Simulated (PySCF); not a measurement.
Gas-phase reaction: 2 HBNH + 2 H → 2 BH2 + N2H2

Computed with PySCF (xtb for GFN2) and rigid-rotor harmonic-oscillator thermochemistry at 1 bar. S°(298 K) at PBE0/def2-TZVP differs from the NASA 1993 table for BH2 (+14 J/mol/K); whether the harmonic model or the table's entry is off was not settled. † marks an energy on the PBE0/def2-TZVP geometry and frequencies; other levels use their own. 6-31G* has spherical d functions here. Open shells (unrestricted): H (multiplicity 2), BH2 (multiplicity 2); the rest are closed-shell singlets. GFN2 has no spin-polarisation term. B3LYP is the form with VWN-RPA correlation. HBNH: computed as isolated molecules; such fragments, hydroxides, amides, oligomers or adducts are transient or little studied in the gas. The harmonic model lacks anharmonicity and excited electronic states, which grow with temperature; levels with a mode under 35 cm⁻¹ are left out.

```csv
level,"ΔE electronic, kJ","ΔH°(298 K), kJ","ΔS°(298 K), J/K","ΔG°(800 K), kJ"
B3LYP/6-31G*,256,271,-42,314
BLYP/def2-TZVP†,293,308,-43,352
GFN2-xTB,301,314,-47,361
HF/def2-TZVP†,242,257,-43,301
M06-2X/def2-TZVP†,301,315,-43,360
PBE/def2-SVP,321,333,-41,375
PBE0/def2-SVP†,304,319,-43,363
r2SCAN/def2-TZVP†,280,295,-43,339
LDA/def2-TZVP†,345,359,-43,404
ωB97X-V/def2-TZVP†,280,295,-43,340
```
ΔH° is lowest at HF/def2-TZVP† and highest at LDA/def2-TZVP†. No reference value is set beside these.
